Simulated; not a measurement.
# W2NO2 MXene monolayer in a perpendicular field, part 2 of 2

What dipole does a perpendicular field induce in the W2NO2 MXene monolayer? A positive field points along +c.

Plane-wave DFT, PBE-D3(BJ), built-in PAW (set soft_1); PAW set soft_1.

So far. Step 2 (Relaxation): The lattice constant a goes from 3.054 to 3.172 Å.

## 3. Atoms held, field 0

A sawtooth potential applies the field, turning back in the middle of the vacuum. With the dipole correction the typed value is the field outside the slab. The induced dipole is small, so the SCF threshold is tight.

The cell differs from the one that the last finished run ended in (c 40.557 → 22.162 Å).

Contents of input.yaml:

```yaml
crystal:
  lattice:
    - [3.1718214218, 0.0, 0.0]
    - [-1.5859107109, 2.7468779276, 0.0]
    - [0.0, 0.0, 22.1620094998]
  atoms:
    - { symbol: O, position: [0.3333333333, 0.6666666667, 0.4061003584] }
    - { symbol: W, position: [0.6666666667, 0.3333333333, 0.4532737387] }
    - { symbol: "N", position: [0.0, 0.0, 0.5] }
    - { symbol: W, position: [0.3333333333, 0.6666666667, 0.5467262613] }
    - { symbol: O, position: [0.6666666667, 0.3333333333, 0.5938996416] }
kpoints:
  mp_grid: { grid: [18, 18, 1] }
  band_path:
    path: [[0, 0, 0], [0.5, 0, 0], [0.33333333, 0.33333333, 0], [0, 0, 0]]
    npoints: 16
hamiltonian:
  xc: pbe
  dispersion: d3bj
  pseudopotentials: { kind: paw, paw: { folder: soft_1 } }
scf:
  occupations: { method: fermi_dirac, width: 0.02585 }
  convergence: { dr2_threshold: 1.0e-10 }
efield:
  axis: 3
  dipole_correction: true
  ramp_position: 0.97
  ramp_width: 0.06
  amplitude: 0
output:
  dos: { projected: true, e_range: [-6, 5] }
  write_potential: true
  write_density: true
  volumetric_format: npy
  elf: true
```

Started as:

```console
$ dft run input.yaml --threads 2 --pin off --max-ram 3072MiB --backend cpu --events-out ev --progress --plain --runs-dir out
```

Numbers of over 12 decimals in the logs are rounded to 6 here.

The program printed:

```text
[...]
Crystal: 5 atoms, lattice volume = 193.089 Å³
Basis set: ecut = 420 eV, 3795 PW (Γ)
Bands: 28, of which v1, the nominal top of the filled ones, is band 23 counted from 1 (22 counted from 0)
Symmetry: 6 space group operations
k-points: 37 of 324 (time reversal used)
[...]
SCF iter   1: F=—  HF=-22296.125434 eV  |F-HF|=—  |Δ(HF+E_count)|=         —  Δρ=9.28e-2  dr2=1.84e1  ethr=3.10e-3  p=0.000 e·Å  D=6.75e-14 V/Å  ΔV_dip=-0.00 eV  dr2_dipole=1.30e-7  V_vac-E_F(+/−)=6.17/6.17 eV  ⟨swp⟩=10.3  Hψ=6332  notcnv=0
efield: sawtooth ramp at fractional position 0.9700 (set: `efield.ramp_position`, or a place that a band, a saddle search or an elastic batch's reference lends), width 0.0600; the density the first Hamiltonian is built on has a dipole p = 0.000 e·Å; the dipole correction subtracts the counter field D = 6.75e-14 V/Å, which shifts the + side's vacuum level by -0.00 eV against the − side's; the planar-averaged density in the ramp window peaks in size at 3.2e-6 e/Å³
[...]
SCF iter   2: F=—  HF=-22294.414783 eV  |F-HF|=—  |Δ(HF+E_count)|=    1.71e0  Δρ=9.80e-2  dr2=1.57e1  ethr=3.10e-3  p=0.000 e·Å  D=3.93e-5 V/Å  ΔV_dip=-0.00 eV  dr2_dipole=7.14e-7  V_vac-E_F(+/−)=4.95/4.95 eV  ⟨swp⟩=5.4  Hψ=3663  notcnv=0  defer=37
[...]
SCF iter  11: F=-22291.401620 eV  HF=-22291.401620 eV  |F-HF|=5.82e-11  |Δ(HF+E_count)|=  5.42e-10  Δρ=1.91e-7  dr2=9.72e-11  ethr=1.00e-12  p=-0.000 e·Å  D=-2.65e-7 V/Å  ΔV_dip=0.00 eV  dr2_dipole=1.36e-11  V_vac-E_F(+/−)=5.51/5.51 eV  ⟨swp⟩=3.0  Hψ=2333  notcnv=0
SCF 1 converged in 11 iterations: F = -22291.401620 eV  dr2 = 9.72e-11
[...]
NSCF: frozen V_eff on 49 k-points
efield: sawtooth ramp at fractional position 0.9700 (kept from the solve that this one continues, or follows in the run), width 0.0600; the density the first Hamiltonian is built on has a dipole p = -0.000 e·Å; the dipole correction subtracts the counter field D = -2.65e-7 V/Å, which shifts the + side's vacuum level by +0.00 eV against the − side's; the planar-averaged density in the ramp window peaks in size at 4.1e-6 e/Å³
[...]
SCF converged after 11 iterations
Free energy (F): -22291.401620 eV
[...]
Internal energy: -22291.396016 eV  (E = F + TS)
E sigma→0 (E₀):  -22291.398818 eV
Entropy (-TS):   -0.005604 eV (-1.121 meV/atom)
Fermi energy:    0.821107 eV
Dipole field:    D = 0.000005 V/Å  (p = 0.000005 e·Å, saw-weighted, corrected)
Work function:   Φ+ = 5.5143 eV   Φ− = 5.5144 eV
Levels:          The Fermi level and band energies are counted from a zero that moves with the ramp; work functions are not
[...]
--- Band table (eV; the first three rows and the last of 37) ---
  k-point 0: bands = [... 19 lower, -2.8037, -1.9594, -1.9594, 0.0673, 1.9304, 1.9304, 2.1033, 3.5826, ... 1 higher]
  k-point 1: bands = [... 19 lower, -2.7264, -1.7373, -1.7112, 0.0435, 1.9636, 1.9929, 2.1365, 3.4720, ... 1 higher]
  k-point 2: bands = [... 19 lower, -2.6077, -1.4996, -1.2742, 0.0570, 2.0763, 2.1307, 2.2445, 3.2896, ... 1 higher]
  k-point 36: bands = [... 19 lower, -3.9109, -0.2035, -0.2035, -0.0467, 2.6815, 2.6815, 3.3435, 5.0217, ... 1 higher]
```

Wall time 19 s (2 threads of Arm Neoverse V2, shared host); peak memory 0.52 GiB.

Reading the cycles: dr2 is the Hartree energy of the density residual (eV), the measure of convergence; HF is the Harris–Foulkes estimate of the energy, which meets the free energy F at convergence.

This step gave:

| Property | Result |
| --- | --- |
| energy at zero smearing | -22291.3988 eV |
| work function, upper face | 5.514 eV |
| dipole along the normal | 5.09e-6 e·Å |

Running mean over a fixed 2.5 Å (it still follows the layers) of the planar mean; the ramp of the sawtooth is left out. Electron's electrostatic potential energy less the Fermi level against z:

```tsv
z (Å)	electron's electrostatic potential energy less the Fermi level (eV)
2.95	5.51
3.40	5.51
3.84	5.51
4.28	5.51
4.73	5.51
5.17	5.51
5.61	5.51
6.06	5.51
6.50	5.48
6.94	5.36
7.39	4.66
7.83	2.67
8.27	-0.367
8.72	-4.03
9.16	-7.82
9.60	-11.1
10.05	-13.2
10.49	-14.4
10.93	-14.9
11.23	-14.9
11.67	-14.4
12.12	-13.2
12.56	-11.1
13.00	-7.82
13.45	-4.03
13.89	-0.367
14.33	2.67
14.77	4.66
15.22	5.36
15.66	5.48
16.10	5.51
16.55	5.51
16.99	5.51
17.43	5.51
17.88	5.51
18.32	5.51
18.76	5.51
19.21	5.51
```

The density of states has structure finer than the step of the table below, so its rows give means over 0.25 eV, whole bins alone (the curve runs from -6 to 1.99 eV). Peaks (eV: height): -5.480: 8.86, -5.090: 9.06, -4.980: 11.9, -3.770: 9.48, -2.250: 14.0, 1.420: 10.5, 1.470: 12.1.

Density of states against energy, zero at the Fermi level; means over each step:

```tsv
energy (eV)	density of states (states/eV a cell)
-5.75	2.95
-5.50	4.42
-5.25	4.13
-5.00	7.36
-4.75	3.84
-4.50	2.55
-4.25	2.29
-4.00	2.64
-3.75	3.58
-3.50	1.32
-3.25	0.0879
-3.00	0
-2.75	0.0666
-2.50	0.969
-2.25	4.61
-2.00	1.57
-1.75	1.23
-1.50	1.09
-1.25	1.20
-1.00	2.06
-0.75	1.98
-0.50	2.06
-0.25	2.32
0.00	2.83
0.25	2.04
0.50	0
0.75	0
1.00	0.0398
1.25	1.78
1.50	8.20
1.75	6.41
```

Projected DOS per atom over height of the atomic layer and energy from the Fermi level. Layers: O W N W O from below.

Ten even steps from '_' (0.00 states/eV) to '@' (2.87 states/eV), each cell a mean:
```
__@@..@@__
__@@..@@__
__________
__________
__________
__==..==__
__--__--__
__::__::__
__..__..__
__..__..__
__..__..__
..--__--..
__________
__________
__________
::__..__::
--__..__--
::__..__::
==......==
%%......%%
++..__..++
--..__..--
```
Columns: height of the atomic layer (Å) from 9 to 13.2; rows upwards: energy from the Fermi level (eV) from -5.96 to 1.96.

The electronic bands at the labelled points (eV, zero at the Fermi level):

```tsv
point	band 20	band 21	band 22	band 23	band 24	band 25	band 26	band 27
Γ	-3.62	-2.78	-2.78	-0.75	1.11	1.11	1.28	2.76
halfway	-3.89	-2.30	-1.12	-0.20	1.39	1.91	1.95	2.77
M	-3.76	-2.41	-0.10	0.11	1.30	1.64	1.73	3.76
halfway	-3.97	-1.85	-0.39	-0.34	1.51	1.92	1.99	3.67
K	-4.73	-1.02	-1.02	-0.87	1.86	1.86	2.52	4.20
halfway	-3.89	-2.12	-1.26	0.13	1.61	1.69	1.90	2.73
Γ	-3.62	-2.78	-2.78	-0.75	1.11	1.11	1.28	2.76
```

Valence density in the ca plane at fractional y = 0.333, with atoms of W and O within 0.2 Å of it. It is the smooth field of the valence electrons, not physical close to the nuclei.

Ten steps, logarithmic in the rise over the least value, from '0' (0.0 e/Å³) to '9' (6.8 e/Å³), each cell a mean:
```
00000000000000001235676543345554200000000000
00000000000000000247998643347886310000000000
00000000000000000248999743358997410000000000
00000000000000001247898643346886310000000000
00000000000000001234665444444553100000000000
00000000000000002344334444554321000000000000
00000000000000002344334455554311000000000000
00000000000000001334444444444321000000000000
```
Columns run along c (16.0 Å, from fractional 0.12 to 0.84 of the cell), rows up along a (3.2 Å). Atoms in or near the plane, at fractional coordinates: W at (0.45, 0.67), O at (0.59, 0.67).

Electrostatic potential energy in the ca plane at fractional y = 0.333, with atoms of W and O within 0.2 Å of it. With pseudopotentials it is smooth inside the atoms' cores, unlike the true potential.

Values in eV, 5 rows by 16 columns, each cell a mean:
```
  6   6   6   6   6   6   6  -2 -33 -19  -3 -12  -2   6   6   6
  6   6   6   6   6   6   5  -7 -42 -29  -1 -29 -16   6   6   6
  6   6   6   6   6   6   6  -2 -33 -19  -3 -13  -2   6   6   6
  6   6   6   6   6   6   6   2  -5  -4 -13  -7   4   6   6   6
  6   6   6   6   6   6   6   2  -4  -4 -13  -7   4   6   6   6
```
Columns run along c (16.0 Å, from fractional 0.07 to 0.79 of the cell; values clipped at the 3rd and 97th percentile), rows up along a (3.2 Å). Atoms in or near the plane, at fractional coordinates: W at (0.45, 0.67), O at (0.59, 0.67).

ELF in the ca plane at fractional y = 0.333, with atoms of W and O within 0.2 Å of it. It is the smooth field of the valence electrons, not physical close to the nuclei.

Ten even steps from '0' (0.00) to '9' (0.86), each cell a mean:
```
00000000000000000001213553332126887420000000
00000000000000000000137767432268799741000000
00000000000000000000148337532277489852000000
00000000000000000000126776332258899741000000
00000000000000000012222443332125776410000000
00000000000000000124553113442222221000000000
00000000000000000135664224542342100000000000
00000000000000000024542113442221232100000000
```
Columns run along c (16.0 Å, from fractional 0.07 to 0.79 of the cell), rows up along a (3.2 Å). Atoms in or near the plane, at fractional coordinates: W at (0.45, 0.67), O at (0.59, 0.67).

The work function of the upper face is 5.51 eV.

## 4. Single point, field 0.1 V/Å

Changes to input.yaml since step 3:

```diff
@@ -26,7 +26,6 @@
   dipole_correction: true
-  ramp_position: 0.97
-  ramp_width: 0.06
-  amplitude: 0
+  ramp_position: 0.926
+  ramp_width: 0.148
+  amplitude: 0.1
 output:
-  dos: { projected: true, e_range: [-6, 5] }
   write_potential: true
@@ -34,2 +33 @@
   volumetric_format: npy
-  elf: true
```

The program printed:

```text
[...]
Crystal: 5 atoms, lattice volume = 193.089 Å³
Basis set: ecut = 420 eV, 3795 PW (Γ)
Bands: 28, of which v1, the nominal top of the filled ones, is band 23 counted from 1 (22 counted from 0)
Symmetry: 6 space group operations
k-points: 37 of 324 (time reversal used)
[...]
k-point 0: bands = [... 19 lower, -2.8037, -1.9596, -1.9596, 0.0670, 1.9301, 1.9301, 2.1031, 3.5824, ... 1 higher]
  k-point 1: bands = [... 19 lower, -2.7265, -1.7375, -1.7114, 0.0433, 1.9633, 1.9927, 2.1363, 3.4716, ... 1 higher]
  k-point 2: bands = [... 19 lower, -2.6079, -1.4999, -1.2744, 0.0567, 2.0761, 2.1304, 2.2443, 3.2891, ... 1 higher]
  k-point 36: bands = [... 19 lower, -3.9086, -0.2054, -0.2021, -0.0470, 2.6812, 2.6815, 3.3433, 5.0189, ... 1 higher]
[key lines of the parts left out:]
SCF converged after 11 iterations
Free energy (F): -22291.402860 eV
Fermi energy:    0.820870 eV
Dipole field:    D = 0.023245 V/Å  (p = 0.024805 e·Å, saw-weighted, corrected)
```

Run time: 18 s. Hardware: 2 threads; peak memory 0.49 GiB.

The dipole is 0.0248 e·Å.

## 5. Single point, field -0.1 V/Å

Changes to input.yaml since step 4:

```diff
@@ -28,3 +28,3 @@
   ramp_width: 0.148
-  amplitude: 0.1
+  amplitude: -0.1
 output:
```

The program printed:

```text
[...]
Crystal: 5 atoms, lattice volume = 193.089 Å³
Basis set: ecut = 420 eV, 3795 PW (Γ)
Bands: 28, of which v1, the nominal top of the filled ones, is band 23 counted from 1 (22 counted from 0)
Symmetry: 6 space group operations
k-points: 37 of 324 (time reversal used)
[...]
k-point 0: bands = [... 19 lower, -2.8037, -1.9596, -1.9596, 0.0670, 1.9301, 1.9301, 2.1031, 3.5824, ... 1 higher]
  k-point 1: bands = [... 19 lower, -2.7265, -1.7375, -1.7114, 0.0433, 1.9633, 1.9927, 2.1363, 3.4716, ... 1 higher]
  k-point 2: bands = [... 19 lower, -2.6079, -1.4999, -1.2744, 0.0567, 2.0761, 2.1304, 2.2443, 3.2891, ... 1 higher]
  k-point 36: bands = [... 19 lower, -3.9086, -0.2054, -0.2021, -0.0470, 2.6812, 2.6815, 3.3433, 5.0189, ... 1 higher]
[key lines of the parts left out:]
SCF converged after 11 iterations
Free energy (F): -22291.402860 eV
Fermi energy:    0.820870 eV
Dipole field:    D = -0.023245 V/Å  (p = -0.024804 e·Å, saw-weighted, corrected)
```

Elapsed: 18 s, on 2 threads; peak memory 0.49 GiB.

The dipole is -0.0248 e·Å.

## 6. Response, atoms held

This step: plane-wave DFT, PBE-D3(BJ), built-in PAW (set soft_1); response to a field along the normal, atoms held; PAW set soft_1.

The dipoles give the slope, and the difference of two potentials shows where the field is screened.

This step gave:

```
equivalent conductor thickness p/(ε₀AE) : 5.152 Å
distance between the outer atoms        : 4.162 Å
```

The dipole of the cell by applied field:

```tsv
applied field (V/Å)	dipole of the cell (e·Å)
-0.1000	-0.0248
0.0000	5.1e-6
0.1000	0.0248
```

Local field over the applied field, running mean. From the potentials at -0.1 and 0.1 V/Å; running mean over 2.5 Å. Table of local field over applied field by z:

z (Å), local field over applied field and a bar:
```
      4.5      1.000 ##############################
      5.0      0.999 ##############################
      5.5      0.998 ##############################
      6.0      0.992 ##############################
      6.5      0.975 #############################
      7.0      0.925 ############################
      7.5      0.820 ########################
      8.0      0.671 ####################
      8.5      0.496 ###############
      9.0      0.325 #########
      9.5      0.179 #####
     10.0      0.081 ##
     10.5      0.032 
     11.0      0.022 
     11.5      0.026 
     12.0      0.060 #
     12.5      0.141 ####
     13.0      0.274 ########
     13.5      0.440 #############
     14.0      0.616 ##################
     14.5      0.776 #######################
     15.0      0.897 ###########################
     15.5      0.964 #############################
     16.0      0.989 ##############################
     16.5      0.997 ##############################
     17.0      0.999 ##############################
     17.5      1.000 ##############################
     18.0      1.000 ##############################
```

The induced electron density oscillates, so the rows of the table below give means over windows of 0.5 Å about each position, cut where the curve ends. Its maxima inside the range that stand out by 2 % of the span (Å: e/Å³ per V/Å): 8.42: 0.00355, 9.16: 0.00237, 10.05: 6.2e-4, 10.64: 5.7e-4, 11.82: -3.3e-4, 12.41: -4.5e-5, 13.30: -0.00185. Its minima: 8.86: 0.00185, 9.75: 4.5e-5, 10.34: 3.3e-4, 11.52: -5.7e-4, 12.12: -6.2e-4, 13.00: -0.00237, 13.74: -0.00355.

Electrons, planar mean, per unit field. Table of induced electron density by z; means over each step:

```tsv
z (Å)	induced electron density (e/Å³ per V/Å)
4.5	5.5e-7
5.0	2.1e-6
5.5	8.0e-6
6.0	3.0e-5
6.5	1.1e-4
7.0	3.6e-4
7.5	0.00109
8.0	0.00258
8.5	0.00310
9.0	0.00211
9.5	8.3e-4
10.0	4.3e-4
10.5	4.5e-4
11.0	1.3e-4
11.5	-4.6e-4
12.0	-4.8e-4
12.5	-3.7e-4
13.0	-0.00198
13.5	-0.00264
14.0	-0.00307
14.5	-0.00150
15.0	-5.2e-4
15.5	-1.6e-4
16.0	-4.6e-5
16.5	-1.2e-5
17.0	-3.3e-6
17.5	-8.5e-7
18.0	-2.8e-7
```

By hand: between -0.1 and 0.1 V/Å the dipole changes by 0.04961 e·Å, a slope of 0.2480 e·Å²/V. A perfect conductor of thickness t has p = ε₀AEt, so t = 180.95 × 0.2480 / 8.713 = 5.15 Å (e/ε₀ = 180.95 V·Å, A in Å²).

The induced dipole is that of a conductor 5.15 Å thick.

## 7. Summary of results

```yaml
gap_without_field: none
work_function_upper_face: 5.51 eV
equivalent_conductor_thickness_atoms_held: 5.15 Å
```

In words: The induced dipole equals that of a perfect conductor 5.15 Å thick, while the outer atoms lie 4.16 Å apart. There is no gap over 0.03 eV, with or without the field. The first relaxation ran with spin and lost its moment, and the later runs have none; other magnetic states were not tried. Spin-orbit coupling is left out, which matters for the bands of elements this heavy. The MXene's terminations sit over the metal atoms of its far layer; the site over carbon or nitrogen, which some compounds prefer, was not run.

[Logs are printed without paths, hosts, clocks, repeated set-up lines and the standing remarks that a program may print on its own settings, such as how far it seeks lower states.]

[Hosts, paths, dates, database ids (printed as entryN), source tags and the programs' standing remarks are cut or masked in the printed files.]

[Maps of the electrostatic potential energy from the program leave out the sawtooth potential of an applied field or a dipole correction, so their vacuum need not be flat; planar profiles and work functions include it.]

[The density of states shown here was stored with 400 of the rows of the run's finer table, so its peaks can read low, often by over a quarter, or be missed, and its means over a window can be off by a tenth or more.]
